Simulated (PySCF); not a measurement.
Gas-phase reaction: 2 SF6 + 2 NO2 ⇌ 2 SO2 + 6 F2 + N2

Computed with PySCF and rigid-rotor harmonic-oscillator thermochemistry at 1 bar. Table values come from the NASA 1993 polynomials. † marks an energy on the PBE0/def2-TZVP geometry and frequencies; other levels use their own. MP2 freezes the core. 6-31G* has spherical d functions here. Open shells (unrestricted): NO2 (multiplicity 2); the rest are closed-shell singlets. MP2 isn't extrapolated to the basis-set limit.

Levels: a) MP2/def2-TZVPP†; b) HF/6-31G*; c) LDA/def2-TZVP†; d) BLYP/def2-TZVP†; e) ωB97M-V/def2-TZVP†.

Problem. Order the levels by the distance of their ΔH°(298 K) from the table for this reaction, closest first.

Solution. b (+28 kJ), e (+77 kJ), a (+134 kJ), d (-190 kJ), c (+455 kJ)

The table gives 1779 kJ. The order holds for this reaction alone, and for the 1993 entries, some of which have been revised since.
